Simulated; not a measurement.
Species: sum formula HBOF, charge 0, multiplicity 2. It need not be the lowest isomer of its formula. 
Structure (B3LYP-D3(BJ)/def2-TZVP minimum search):
```
B
F 1 1.3258
O 1 1.3369 2 124.12
H 3 0.9709 1 115.20 2 0.00
```
Charge 0, spin multiplicity 2.


Wanted: enthalpy of formation at 298 K (from the atomisation energy, B3LYP-D3(BJ)/def2-TZVP harmonic zero-point and thermal terms from the program, and the atoms' enthalpies of formation in the G2/97 table, which holds older values for B and Si; no spin-orbit terms, and no core term in the frozen-core levels), in kJ/mol. Valence correlation only, unless marked. UHF or UKS for open shells. No spin-orbit coupling. No relativistic terms. The coupled-cluster limit lacks core correlation, which all-electron functionals hold. Basis-set limits of correlation are two-point, X^-3; Hartree-Fock from the larger set (for Q and 5 zeta extrapolated as (X+1)exp(-9√X)).

| level | program | enthalpy of formation at 298 K (kJ/mol) | minus last row |
|---|---|---|---|
| BHLYP/def2-TZVPD | unnamed code | -370.5 | 78.4 |
| CAM-B3LYP-D3(BJ)/def2-TZVPD | unnamed code + dftd3 | -468.5 | -19.6 |
| LC-wPBE/def2-TZVPD | unnamed code | -467.5 | -18.6 |
| RI-MP2/cc-pVTZ | unnamed code | -487.6 | -38.7 |
| SCS-MP2/cc-pV5Z | unnamed code | -481.7 | -32.8 |
| CCSD/cc-pVQZ | unnamed code | -401.1 | 47.8 |
| CCSD(T)/CBS(cc-pVQZ,cc-pV5Z) | unnamed code | -448.9 | 0.0 |
